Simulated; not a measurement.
How far to go with the plane-wave cutoff: HgI2 (Cm, 6 atoms in the cell)

```
CELL_PARAMETERS angstrom
      2.47054    -3.70807     0.00000
      2.47054     3.70807     0.00000
      0.00000     0.00000    13.92668
ATOMIC_POSITIONS crystal
  Hg 0.65651 0.34349 0.00484
  Hg 0.34349 0.65651 0.50125
  I  0.60265 0.39735 0.63110
  I  0.39735 0.60265 0.13110
  I  0.08497 0.91503 0.37094
  I  0.91503 0.08497 0.87094
```

Level of theory: PBEsol, default PAW files made with PBE (plane waves).

Base settings: basis.ecutwfc = 30.9 Ry; kpoints.mp_grid.grid = 3 3 1; hamiltonian.xc = pbesol; hamiltonian.pseudopotentials = {kind: paw} (the program's default PAW files); scf.occupations.method = fermi_dirac; scf.occupations.width = 0.0015 Ry.

The second cell is the first with its lattice scaled by 0.98.

The mesh stays at the base's, so the ladder's end is converged at best in this setting alone.

The first pressure column holds the program's estimate of the finite-basis (Pulay) stress, which hides part of the cutoff error; the other is without it.

Only quantities that move along the ladder and can be compared are tabulated.

The count of work is k-points × plane waves × bands × iterations; it is no time. 

The starting cell comes from a database of computed structures (which also holds hypothetical and non-ambient phases and stackings), without a prior relaxation at this level. Its lattice was rescaled by up to half a per cent. One atom was moved a little off its site on purpose.

| basis.ecutwfc | free energy less the last step's (meV/atom) | energy of the compressed cell less the first (meV/atom) | pressure (GPa) | pressure without the Pulay estimate (GPa) | largest difference of a force vector from the last step's (eV/Å) | count of work / last |
|---|---|---|---|---|---|---|
| 10.7 Ry | 86683.76 | -1391.12 | 1.72 | -1244.18 | 2.914 | 0.069 |
| 12.5 Ry | 31671.15 | 226.27 | 0.55 | -545.09 | 0.986 | 0.078 |
| 14 Ry | 13999.35 | -228.49 | -0.42 | -273.18 | 0.168 | 0.082 |
| 15.4 Ry | 6310.97 | 48.06 | 0.04 | -138.60 | 0.127 | 0.095 |
| 16.9 Ry | 2650.13 | 31.39 | -0.89 | -66.35 | 0.082 | 0.11 |
| 18.4 Ry | 1125.69 | -9.63 | -0.27 | -32.22 | 0.036 | 0.12 |
| 21.7 Ry | 118.62 | 9.29 | -0.21 | -5.05 | 0.029 | 0.16 |
| 24.6 Ry | 11.61 | 8.57 | -0.29 | -0.88 | 0.006 | 0.19 |
| 27.9 Ry | 2.25 | 8.69 | -0.29 | -0.31 | 0.001 | 0.23 |
| 30.9 Ry | 1.58 | 8.67 | -0.30 | -0.32 | 0.001 | 0.27 |
| 33.8 Ry | 0.76 | 8.68 | -0.30 | -0.31 | 0.001 | 0.31 |
| 37.1 Ry | 0.32 | 8.66 | -0.30 | -0.30 | 0.000 | 0.35 |
| 41.5 Ry | 0.20 | 8.66 | -0.30 | -0.30 | 0.000 | 0.42 |
| 46.3 Ry | 0.11 | 8.66 | -0.30 | -0.30 | 0.000 | 0.49 |
| 54 Ry | 0.06 | 8.66 | -0.30 | -0.30 | 0.000 | 0.62 |
| 61.7 Ry | 0.04 | 8.66 | -0.30 | -0.30 | 0.000 | 0.76 |
| 74.2 Ry | 0.00 | 8.66 | -0.30 | -0.30 | 0.000 | 1.0 |

Coarsest basis.ecutwfc that holds the energy of the compressed cell less the first within 1 meV/atom of the last step, with all finer ones: 21.7 Ry, at 0.16 of the last step's count of work; the step before is off by 18 meV/atom.

Coarsest basis.ecutwfc that holds the free energy within 5 meV/atom of the last step, with all finer ones: 27.9 Ry, at 0.23 of the last step's count of work; the step before is off by 12 meV/atom.

Coarsest basis.ecutwfc that holds the forces within 0.005 eV/Å of the last step, with all finer ones: 27.9 Ry, at 0.23 of the last step's count of work; the step before is off by 0.006 eV/Å.

The energy difference between the two cells stays within 1 meV/atom of the last step's from 21.7 Ry on, the total only from 33.8 Ry on: much of the error is common to both cells and cancels.

At the lowest cutoff the pressure without the Pulay estimate lies 1240 GPa under the last step's, the usual sign of Pulay stress in an incomplete plane-wave basis.

Keys are those of the program.
